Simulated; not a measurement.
**N on Cu(111): change of the work function**

Wanted: Δφ(θ) for N/Cu(111), starting from the fcc site.

Calculated with an electronic-structure code; plane-wave DFT, PBE, built-in PAW.

Report form: the programs' logs are mostly left out.

**1. The structure**

The cell holds 4 atoms: 4 Cu. Its edges and angles: a = 2.553 Å, b = 2.553 Å, c = 24.253 Å, α = 90.0°, β = 90.0°, γ = 60.0°. Vacuum lies along c.

**2. The clean slab**

The bare slab comes first, as the zero from which every change is counted. The two lowest layers are held at bulk places and the upper ones relax. The dipole correction removes the false field that a one-sided slab makes across the periodic vacuum, so each face gets a flat vacuum level of its own.

input.yaml

```yaml
crystal:
  lattice:
    - [2.5526554801, 0.0, 0.0]
    - [1.27632774, 2.2106644929, 0.0]
    - [0.0, 0.0, 24.2527034153]
  atoms:
    - { symbol: Cu, position: [0.0, 0.0, 0.3710926508] }
    - { symbol: Cu, position: [0.3333333333, 0.3333333333, 0.4570308836] }
    - { symbol: Cu, position: [0.6666666667, 0.6666666667, 0.5429691164] }
    - { symbol: Cu, position: [0.0, 0.0, 0.6289073492] }
kpoints:
  mp_grid: { grid: [12, 12, 1] }
hamiltonian:
  xc: pbe
scf:
  occupations: { method: fermi_dirac, width: 0.1 }
  convergence: { dr2_threshold: 1.0e-08 }
efield:
  axis: 3
  dipole_correction: true
  ramp_position: 0.97
  ramp_width: 0.06
relax:
  f_tol: 0.02
  max_steps: 60
  constraints: [{ sites: [0, 1] }]
output:
  write_potential: true
  write_density: true
  volumetric_format: npy
```

Command:

```sh
dft run input.yaml --threads 4 --pin off --max-ram 6144MiB --backend cpu --events-out ev --progress --plain --runs-dir out
```

The job ended after 2.4 s (4 threads of AMD EPYC 9R45, shared host; peak memory 0.54 GiB).

No atom moved by 0.005 Å in the relaxation.

This step gave:

| Quantity | Value |
| --- | --- |
| energy at zero smearing | -26499.7681 eV |
| work function, upper face | 4.786 eV |
| dipole along the normal | 3.55e-7 e·Å |

Running mean over 2.084 Å of the planar mean; the ramp of the sawtooth is left out. The electron's electrostatic potential energy less the Fermi level by z:

z (Å), electron's electrostatic potential energy less the Fermi level (eV) and a bar from the least value:
```
      3.0       4.79 ##############################
      3.5       4.79 ##############################
      4.0       4.79 ##############################
      4.5       4.78 ##############################
      5.0       4.78 ##############################
      5.5       4.77 ##############################
      6.0       4.73 ##############################
      6.5       4.60 ##############################
      7.0       4.11 #############################
      7.5       2.00 ########################
      8.0      -2.75 #############
      8.5      -7.12 ####
      9.0      -8.54 #
      9.5      -8.74 
     10.0      -8.78 
     10.5      -8.81 
     11.0      -8.83 
     11.5      -8.82 
     12.0      -8.81 
     12.5      -8.81 
     13.0      -8.82 
     13.5      -8.82 
     14.0      -8.79 
     14.5      -8.76 
     15.0      -8.69 
     15.5      -8.16 #
     16.0      -5.25 ########
     16.5      -0.20 ###################
     17.0       3.41 ###########################
     17.5       4.43 #############################
     18.0       4.68 ##############################
     18.5       4.76 ##############################
     19.0       4.78 ##############################
     19.5       4.78 ##############################
     20.0       4.79 ##############################
     20.5       4.79 ##############################
     21.0       4.79 ##############################
```

The work function of the upper face is 4.79 eV.

**3. Adsorbate added, k-mesh 6×6×1, coverage 0.25 ML**

System of this step: Cu16N (N/Cu(111)). The cell holds 17 atoms: 16 Cu and 1 N. Its edges and angles: a = 5.105 Å, b = 5.105 Å, c = 25.736 Å, α = 90.0°, β = 90.0°, γ = 60.0°. Vacuum lies along c.

The clean slab as it ended is repeated in the plane and the adsorbate is set on one face; the cell's size fixes the coverage, and the k-mesh shrinks with it to keep the sampling density about even. Adsorbate and upper layers relax, since the dipole depends on the height.

input.yaml

```yaml
crystal:
  lattice:
    - [5.1053109602, 1.0e-10, 0.0]
    - [2.5526554801, 4.4213289858, 0.0]
    - [0.0, 0.0, 25.7358912478]
  atoms:
    - { symbol: Cu, position: [0.0, 0.0, 0.3497061716] }
    - { symbol: Cu, position: [0.1666666667, 0.1666666667, 0.4306916891] }
    - { symbol: Cu, position: [0.3333333333, 0.3333333333, 0.5116772066] }
    - { symbol: Cu, position: [0.0, 0.0, 0.5926627242] }
    - { symbol: Cu, position: [0.0, 0.5, 0.3497061716] }
    - { symbol: Cu, position: [0.1666666667, 0.6666666667, 0.4306916891] }
    - { symbol: Cu, position: [0.3333333333, 0.8333333333, 0.5116772066] }
    - { symbol: Cu, position: [0.0, 0.5, 0.5926627242] }
    - { symbol: Cu, position: [0.5, 0.0, 0.3497061716] }
    - { symbol: Cu, position: [0.6666666667, 0.1666666667, 0.4306916891] }
    - { symbol: Cu, position: [0.8333333333, 0.3333333333, 0.5116772066] }
    - { symbol: Cu, position: [0.5, 0.0, 0.5926627242] }
    - { symbol: Cu, position: [0.5, 0.5, 0.3497061716] }
    - { symbol: Cu, position: [0.6666666667, 0.6666666667, 0.4306916891] }
    - { symbol: Cu, position: [0.8333333333, 0.8333333333, 0.5116772066] }
    - { symbol: Cu, position: [0.5, 0.5, 0.5926627242] }
    - { symbol: "N", position: [0.1666666667, 0.1666666667, 0.6502938284] }
kpoints:
  mp_grid: { grid: [6, 6, 1] }
hamiltonian:
  xc: pbe
scf:
  occupations: { method: fermi_dirac, width: 0.1 }
  convergence: { dr2_threshold: 1.0e-08 }
efield:
  axis: 3
  dipole_correction: true
  ramp_position: 0.97
  ramp_width: 0.06
relax:
  f_tol: 0.02
  max_steps: 60
  constraints: [{ sites: [0, 1, 4, 5, 8, 9, 12, 13] }]
output:
  dos: { projected: true, e_range: [-8, 4] }
  write_potential: true
  write_density: true
  volumetric_format: npy
  elf: true
```

It took 51 s on 4 threads; peak memory 2.8 GiB.

This run has no spin polarisation although its electron count is odd.

Step by step:

| step | energy less that of the first step (eV) | largest force component (eV/Å) |
| --- | --- | --- |
| 1 | 0.0000 | 3.7156 |
| 2 | -0.5369 | 2.7009 |
| 3 | -0.9063 | 0.3990 |
| 4 | -0.9292 | 0.1542 |
| 5 | -0.9348 | 0.0212 |
| 6 | -0.9349 | 0.0023 |

The run keeps the 6 symmetry operations that it works with, so distortions that break them were not tested.

The atoms that moved most (Å):

| atom | dx | dy | dz | length |
| --- | --- | --- | --- | --- |
| N17 | 0.000 | 0.000 | -0.406 | 0.406 |
| Cu4 | -0.040 | -0.023 | 0.059 | 0.074 |
| Cu12 | 0.040 | -0.023 | 0.059 | 0.074 |
| Cu8 | 0.000 | 0.046 | 0.059 | 0.074 |
| Cu16 | 0.000 | 0.000 | -0.042 | 0.042 |
| Cu15 | 0.000 | 0.000 | 0.038 | 0.038 |
| Cu3 | -0.002 | -0.001 | -0.008 | 0.008 |
| Cu7 | 0.000 | 0.002 | -0.008 | 0.008 |

Final coordinates:

```cif
data_structure
_symmetry_space_group_name_H-M 'P 1'
_symmetry_Int_Tables_number 1
_cell_length_a 5.1053
_cell_length_b 5.1053
_cell_length_c 25.7359
_cell_angle_alpha 90.000
_cell_angle_beta 90.000
_cell_angle_gamma 60.000
_cell_volume 580.92
loop_
_atom_site_label
_atom_site_type_symbol
_atom_site_fract_x
_atom_site_fract_y
_atom_site_fract_z
_atom_site_occupancy
Cu1 Cu 0.00000 0.00000 0.34971 1
Cu2 Cu 0.16667 0.16667 0.43069 1
Cu3 Cu 0.33306 0.33306 0.51138 1
Cu4 Cu 0.99483 0.99483 0.59494 1
Cu5 Cu 0.00000 0.50000 0.34971 1
Cu6 Cu 0.16667 0.66667 0.43069 1
Cu7 Cu 0.33306 0.83387 0.51138 1
Cu8 Cu 0.99483 0.51034 0.59494 1
Cu9 Cu 0.50000 0.00000 0.34971 1
Cu10 Cu 0.66667 0.16667 0.43069 1
Cu11 Cu 0.83387 0.33306 0.51138 1
Cu12 Cu 0.51034 0.99483 0.59494 1
Cu13 Cu 0.50000 0.50000 0.34971 1
Cu14 Cu 0.66667 0.66667 0.43069 1
Cu15 Cu 0.83333 0.83333 0.51314 1
Cu16 Cu 0.50000 0.50000 0.59102 1
N17 N 0.16667 0.16667 0.63451 1
```

Numbers from this step:

```
energy at zero smearing        : -106381.5899 eV
work function, upper face      : 5.839 eV
work function, lower face      : 4.852 eV
dipole along the normal        : -0.1230 e·Å
step between the vacuum levels : 0.9864 eV
```

Running mean over 2.084 Å of the planar mean; the ramp of the sawtooth is left out. Table of electron's electrostatic potential energy less the Fermi level by z:

| z (Å) | electron's electrostatic potential energy less the Fermi level (eV) |
| --- | --- |
| 3.5 | 4.85 |
| 4.0 | 4.85 |
| 4.5 | 4.85 |
| 5.0 | 4.85 |
| 5.5 | 4.84 |
| 6.0 | 4.80 |
| 6.5 | 4.66 |
| 7.0 | 4.17 |
| 7.5 | 2.06 |
| 8.0 | -2.69 |
| 8.5 | -7.03 |
| 9.0 | -8.49 |
| 9.5 | -8.69 |
| 10.0 | -8.75 |
| 10.5 | -8.80 |
| 11.0 | -8.83 |
| 11.5 | -8.80 |
| 12.0 | -8.76 |
| 12.5 | -8.76 |
| 13.0 | -8.79 |
| 13.5 | -8.74 |
| 14.0 | -8.58 |
| 14.5 | -8.63 |
| 15.0 | -9.05 |
| 15.5 | -9.30 |
| 16.0 | -6.83 |
| 16.5 | -1.58 |
| 17.0 | 2.69 |
| 17.5 | 4.73 |
| 18.0 | 5.61 |
| 18.5 | 5.79 |
| 19.0 | 5.83 |
| 19.5 | 5.84 |
| 20.0 | 5.84 |
| 20.5 | 5.84 |
| 21.0 | 5.84 |
| 21.5 | 5.84 |
| 22.0 | 5.84 |
| 22.5 | 5.84 |

The density of states has structure finer than the step of the table below, so its rows give means over 0.5 eV, whole bins alone (the curve runs from -8 to 1.98 eV). Peaks (eV: height): -2.83: 95.2, -2.74: 100, -1.98: 81.7, -1.77: 81.8, -1.71: 82.7, -1.65: 104, -1.59: 103.

The density of states by energy, zero at the Fermi level; means over each step:

energy (eV), density of states (states/eV a cell) and a bar:
```
     -7.5          2 
     -7.0          2 
     -6.5          3 
     -6.0          3 
     -5.5          7 ###
     -5.0         14 ######
     -4.5         19 #########
     -4.0         35 #################
     -3.5         40 ###################
     -3.0         55 ###########################
     -2.5         57 ############################
     -2.0         61 ##############################
     -1.5         46 ######################
     -1.0         10 ####
     -0.5          5 #
      0.0          7 ###
      0.5          3 
      1.0          7 ##
      1.5          5 ##
```

Projected DOS per atom over height of the atomic layer and energy from the Fermi level. Layers: Cu4 Cu4 Cu4 Cu4 N from below.

Values in states/eV, 22 rows by 5 columns, each cell a mean:
```
0.15 0.19 0.18 0.21 0.46
0.17 0.15 0.17 0.15 0.34
0.26 0.23 0.21 0.29 0.65
0.17 0.16 0.11 0.20 0.52
0.38 0.37 0.33 0.27 0.95
0.23 0.16 0.23 0.30 0.98
0.51 0.44 0.44 0.68 1.35
2.83 2.29 1.92 1.05 0.44
4.91 3.81 4.00 3.43 0.34
3.65 2.61 3.31 3.29 0.37
4.82 3.62 3.27 3.42 0.37
2.17 2.87 3.09 3.22 0.34
1.63 2.15 1.99 2.47 0.45
1.17 2.37 2.29 1.76 0.53
0.62 1.43 1.21 1.07 1.04
0.33 0.53 0.52 0.99 1.72
0.26 0.34 0.37 0.59 0.75
0.14 0.15 0.16 0.21 0.22
0.11 0.22 0.20 0.15 0.11
0.12 0.14 0.16 0.13 0.09
0.10 0.16 0.19 0.09 0.05
0.03 0.10 0.10 0.02 0.01
```
Columns: height of the atomic layer (Å) from 9 to 16.3 (not evenly spaced); rows upwards: energy from the Fermi level (eV) from -7.96 to 1.95.

Valence density in the ca plane at fractional y = 0.167, with atoms of Cu and N within 0.2 Å of it. It is the smooth field of the valence electrons, not physical close to the nuclei.

Values in e/Å³, 8 rows by 16 columns, each cell a mean:
```
 0  1  0  0  0  1  0  1  0  0  0  0  0  0  0  0
 0  0  1  4  0  1  0  0  0  0  0  0  0  0  0  0
 0  0  2 27  1  0  0  0  0  0  0  0  0  0  0  0
 0  0  1  4  0  0  0  0  0  0  0  0  0  0  0  0
 0  1  0  0  0  1  0  1  0  0  0  0  0  0  0  0
 0  0  1  4  0  1  0  0  1  0  0  0  0  0  0  0
 0  0  2 27  1  0  0  0  3  1  0  0  0  0  0  0
 0  0  1  4  0  0  0  0  1  0  0  0  0  0  0  0
```
Columns run along c (16.0 Å, from fractional 0.30 to 0.93 of the cell), rows up along a (5.1 Å). Atoms in or near the plane, at fractional coordinates: Cu at (0.43, 0.17), Cu at (0.43, 0.67), N at (0.63, 0.17).

Electrostatic potential energy in the ca plane at fractional y = 0.167, with atoms of Cu and N within 0.2 Å of it. With pseudopotentials it is smooth inside the atoms' cores, unlike the true potential.

Ten even steps from '0' (-43 eV) to '9' (8 eV), each cell a mean:
```
98645888888987446887557899999999999999999999
98645888888887547887557899999999999999999999
99877887434888778898778999999999999999999999
99988984000588889999889999999999999999999999
99999983000489999999889999999999999999999999
99888884001688888998888999999999999999999999
98767887546888778888668999999999999999999999
98645888888987546887547899999999999999999999
98645888888887546887557899999999999999999999
99877887434888778898777679999999999999999999
99988984000588888999883016999999999999999999
99999983000489999999982004999999999999999999
99888884001688888999884127999999999999999999
98767887546888768888777789999999999999999999
```
Columns run along c (16.0 Å, from fractional 0.30 to 0.93 of the cell; values clipped at the 3rd and 97th percentile), rows up along a (5.1 Å). Atoms in or near the plane, at fractional coordinates: Cu at (0.43, 0.17), Cu at (0.43, 0.67), N at (0.63, 0.17).

ELF in the ca plane at fractional y = 0.167, with atoms of Cu and N within 0.2 Å of it. It is the smooth field of the valence electrons, not physical close to the nuclei.

Ten even steps from '0' (0.00) to '9' (0.84), each cell a mean:
```
21222222222221221222222344310000000000000000
21222222222222221222221121100000000000000000
22222222222222222222222210000000000000000000
23222322464223222222222210000000000000000000
23333322695223332222333210000000000000000000
22222222453222222222222210000000000000000000
22222222222222221222222111000000000000000000
21222222222221221222221122100000000000000000
21222222222222221222212465420000000000000000
22222222222222222221126899741000000000000000
23222322464223222222258689962000000000000000
23333322695223332222367259963100000000000000
22222322453223222222258789852000000000000000
22222222222222221221125898631000000000000000
```
Columns run along c (16.0 Å, from fractional 0.30 to 0.93 of the cell), rows up along a (5.1 Å). Atoms in or near the plane, at fractional coordinates: Cu at (0.43, 0.17), Cu at (0.43, 0.67), N at (0.63, 0.17).

The relaxation took 6 steps and lowered the energy by 0.93 eV; the largest force on the free atoms ends at 0.0023 eV/Å.

By hand: a sheet of dipoles makes a step −p/(ε₀A) in the electron's potential. With e/ε₀ = 180.95 V·Å, p = -0.1230 e·Å and A = 22.57 Å², that is −180.95 × (-0.1230) / 22.57 = +0.986 eV, and the two vacuum levels of the run differ by +0.986 eV.

The covered face has 5.84 eV, +1.05 eV against the clean one; the bare back face has moved by +0.07 eV, a measure of how thin the slab is.

**4. The covered slab, k-mesh 12×12×1, coverage 1 ML**

System of this step: Cu4N (N/Cu(111)). The cell holds 5 atoms: 4 Cu and 1 N. Its edges and angles: a = 2.553 Å, b = 2.553 Å, c = 25.736 Å, α = 90.0°, β = 90.0°, γ = 60.0°. Vacuum lies along c.

Another coverage, to see how the dipoles act on each other as their distance changes.

input.yaml, the sections that differ from step 3:

```yaml
crystal:
  lattice:
    - [2.5526554801, 0.0, 0.0]
    - [1.27632774, 2.2106644929, 0.0]
    - [0.0, 0.0, 25.7358912478]
  atoms:
    - { symbol: Cu, position: [0.0, 0.0, 0.3497061716] }
    - { symbol: Cu, position: [0.3333333333, 0.3333333333, 0.4306916891] }
    - { symbol: Cu, position: [0.6666666667, 0.6666666667, 0.5116772066] }
    - { symbol: Cu, position: [0.0, 0.0, 0.5926627242] }
    - { symbol: "N", position: [0.3333333333, 0.3333333333, 0.6502938284] }
kpoints:
  mp_grid: { grid: [12, 12, 1] }
relax:
  f_tol: 0.02
  max_steps: 60
  constraints: [{ sites: [0, 1] }]
output:
  write_potential: true
  write_density: true
  volumetric_format: npy
# hamiltonian, scf, efield: as in step 3
```

The job ended after 8.4 s (4 threads; peak memory 0.56 GiB).

Step by step:

| step | energy less that of the first step (eV) | largest force component (eV/Å) |
| --- | --- | --- |
| 1 | 0.0000 | 1.6689 |
| 2 | -0.0901 | 1.4147 |
| 3 | -0.1957 | 1.0373 |
| 4 | -0.2420 | 0.1717 |
| 5 | -0.2447 | 0.0094 |

The run keeps the 6 symmetry operations that it works with, so distortions that break them were not tested.

The atoms that moved most (Å):

| atom | dx | dy | dz | length |
| --- | --- | --- | --- | --- |
| N5 | 0.000 | 0.000 | -0.162 | 0.162 |
| Cu4 | 0.000 | 0.000 | 0.109 | 0.109 |
| Cu3 | 0.000 | 0.000 | 0.006 | 0.006 |

Final coordinates:

```xyz
5
Lattice="2.5527 0.0000 0.0000 1.2763 2.2107 0.0000 0.0000 0.0000 25.7359" Properties=species:S:1:pos:R:3
Cu    0.0000    0.0000    9.0000
Cu    1.2763    0.7369   11.0842
Cu    2.5527    1.4738   13.1741
Cu    0.0000    0.0000   15.3613
N     1.2763    0.7369   16.5741
```

Numbers from this step:

```yaml
energy_at_zero_smearing: -26880.6711 eV
work_function_upper_face: 7.522 eV
work_function_lower_face: 4.865 eV
dipole_along_the_normal: -0.08287 e·Å
step_between_the_vacuum_levels: 2.657 eV
```

Running mean over 2.084 Å of the planar mean; the ramp of the sawtooth is left out. Table of electron's electrostatic potential energy less the Fermi level by z:

z (Å), electron's electrostatic potential energy less the Fermi level (eV) and a bar from the least value:
```
      3.5        4.9 ##########################
      4.0        4.9 ##########################
      4.5        4.9 ##########################
      5.0        4.9 ##########################
      5.5        4.8 ##########################
      6.0        4.8 ##########################
      6.5        4.7 ##########################
      7.0        4.2 #########################
      7.5        2.1 ######################
      8.0       -2.7 ##############
      8.5       -7.0 ########
      9.0       -8.5 ######
      9.5       -8.7 #####
     10.0       -8.7 #####
     10.5       -8.8 #####
     11.0       -8.8 #####
     11.5       -8.8 #####
     12.0       -8.7 #####
     12.5       -8.7 #####
     13.0       -8.8 #####
     13.5       -8.6 #####
     14.0       -8.2 ######
     14.5       -8.5 #####
     15.0       -9.6 ####
     15.5      -11.9 
     16.0      -12.1 
     16.5       -7.0 ########
     17.0       -1.8 ################
     17.5        2.3 ######################
     18.0        6.1 ############################
     18.5        7.3 ##############################
     19.0        7.5 ##############################
     19.5        7.5 ##############################
     20.0        7.5 ##############################
     20.5        7.5 ##############################
     21.0        7.5 ##############################
     21.5        7.5 ##############################
     22.0        7.5 ##############################
     22.5        7.5 ##############################
```

The relaxation took 5 steps and lowered the energy by 0.24 eV; the largest force on the free atoms ends at 0.0094 eV/Å.

The covered face has 7.52 eV, +2.74 eV against the clean one; the bare back face has moved by +0.08 eV, a measure of how thin the slab is.

**5. Work function against coverage**

This step: plane-wave DFT, PBE, built-in PAW; work function against coverage.

The runs are now put side by side.

Numbers from this step:

```
work function of the clean face     : 4.786 eV
largest change of the work function : 2.737 eV
```

Table of work function of the covered face by coverage:

| coverage (adsorbates/nm²) | work function of the covered face (eV) |
| --- | --- |
| 0.00 | 4.79 |
| 4.43 | 5.84 |
| 17.72 | 7.52 |

The dipole per adsorbate comes from the change of the cell's dipole. Coverage, by row:

| coverage (1/nm²) | coverage (ML) | work function (eV) | change (eV) | dipole per adsorbate, positive end outwards (debye) | mean height of the added atoms over the highest substrate atom (Å) |
| --- | --- | --- | --- | --- | --- |
| 4.43 | 0.25 | 5.839 | 1.053 | -0.591 | 1.018 |
| 17.72 | 1 | 7.522 | 2.737 | -0.398 | 1.213 |

**6. Results**

| Property | Result |
| --- | --- |
| work function of the clean face | 4.79 eV |
| work function at 0.25 ML | 5.84 eV |
| work function at 1 ML | 7.52 eV |
| dipole per adsorbate at 0.25 ML, positive end outwards | -0.59 D |

What this shows: N raises the work function of Cu(111) at the lowest coverage, by 1.05 eV: the adsorbate layer has its negative end outwards. The slab has 4 layers, at the tabulated experimental lattice constant, one starting site was run, and quantum-size effects of a slab this thin can reach one or two tenths of an eV.

[Logs are printed without paths, hosts, clocks, repeated set-up lines and the standing remarks that a program may print on its own settings, such as how far it seeks lower states.]

[Hosts, paths, dates, database ids (printed as entryN), source tags and the programs' standing remarks are cut or masked in the printed files.]

[Maps of the electrostatic potential energy from the program leave out the sawtooth potential of an applied field or a dipole correction, so their vacuum need not be flat; planar profiles and work functions include it.]
